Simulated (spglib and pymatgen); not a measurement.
Total pair distribution g(r) of the ideal crystal, all pairs weighted alike, broadened by a Gaussian of σ = 0.08 Å:

(r (Å), g(r)): (2.8, 0.00); (2.9, 0.02); (3.0, 0.53); (3.1, 3.06); (3.2, 3.93); (3.3, 1.22); (3.4, 1.88); (3.5, 6.46); (3.6, 4.85); (3.7, 0.77); (3.8, 0.03); (3.9, 0.00); (4.0, 0.00); (4.1, 0.00); (4.2, 0.00); (4.3, 0.17); (4.4, 1.30); (4.5, 2.11); (4.6, 0.72); (4.7, 0.05); (4.8, 0.00); (4.9, 0.00); (5.0, 0.00); (5.1, 0.00); (5.2, 0.01); (5.3, 0.27); (5.4, 1.59); (5.5, 2.04); (5.6, 1.32); (5.7, 2.57); (5.8, 1.69); (5.9, 0.24); (6.0, 0.01)

Task: Pick the candidate that matches the pair distribution.
(A) Hg, P6/mmm (No. 191), a = b = 5.4667 Å, c = 3.1852 Å, α = β = 90.00°, γ = 120.00°
(B) Hg, P2₁/c (No. 14), a = 6.0740 Å, b = 6.4834 Å, c = 6.2467 Å, α = γ = 90.00°, β = 113.49°
(C) Hg, I4/mmm (No. 139), a = b = 4.1394 Å, c = 3.6045 Å, α = β = γ = 90.00°
(D) Hg, P-1 (No. 2), a = 3.3206 Å, b = 3.4103 Å, c = 8.2955 Å, α = 95.86°, β = 96.63°, γ = 115.57°

Result: A, Hg, P6/mmm (No. 191), a = b = 5.4667 Å, c = 3.1852 Å, α = β = 90.00°, γ = 120.00°

Other candidates: Hg, DFT-relaxed, Materials Project mp-569360; Hg, DFT-relaxed, Materials Project mp-1077098; Hg, DFT-relaxed, Materials Project mp-569289.

Coordinates from mp-10861 of the Materials Project (computed, not measured). By spglib and pymatgen, symprec 0.01 Å.
